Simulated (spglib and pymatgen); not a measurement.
## LuTiClO3 in C2/m

Space group C2/m (No. 12); a = 9.8446 Å, b = 3.8653 Å, c = 9.6755 Å, α = γ = 90.00°, β = 106.81°

```json
[
 {"atom": "Lu", "site": "4i", "symmetry": "m", "x": "0.2237", "y": "0.5000", "z": "0.2046"},
 {"atom": "Ti", "site": "4i", "symmetry": "m", "x": "0.1167", "y": "0.0000", "z": "0.4266"},
 {"atom": "Cl", "site": "4i", "symmetry": "m", "x": "0.3844", "y": "0.0000", "z": "0.0926"},
 {"atom": "O", "site": "4i", "symmetry": "m", "x": "0.1528", "y": "0.0000", "z": "0.2462"},
 {"atom": "O", "site": "4i", "symmetry": "m", "x": "0.3321", "y": "0.0000", "z": "0.5680"},
 {"atom": "O", "site": "4i", "symmetry": "m", "x": "0.0793", "y": "0.0000", "z": "0.6277"}
]
```

Task: Expand the sites to the full conventional cell.

Result: 24 atoms, in fractional coordinates:

```csv
atom,x,y,z
Lu,0.2237,0.5000,0.2046
Lu,0.2763,0.0000,0.7954
Lu,0.7237,0.0000,0.2046
Lu,0.7763,0.5000,0.7954
Ti,0.1167,0.0000,0.4266
Ti,0.3833,0.5000,0.5734
Ti,0.6167,0.5000,0.4266
Ti,0.8833,0.0000,0.5734
Cl,0.1156,0.5000,0.9074
Cl,0.3844,0.0000,0.0926
Cl,0.6156,0.0000,0.9074
Cl,0.8844,0.5000,0.0926
O,0.1528,0.0000,0.2462
O,0.3472,0.5000,0.7538
O,0.6528,0.5000,0.2462
O,0.8472,0.0000,0.7538
O,0.1679,0.5000,0.4320
O,0.3321,0.0000,0.5680
O,0.6679,0.0000,0.4320
O,0.8321,0.5000,0.5680
O,0.0793,0.0000,0.6277
O,0.4207,0.5000,0.3723
O,0.5793,0.5000,0.6277
O,0.9207,0.0000,0.3723
```

Structure: Materials Project mp-1210698, relaxed with DFT. (spglib and pymatgen; tolerance 0.01 Å.)
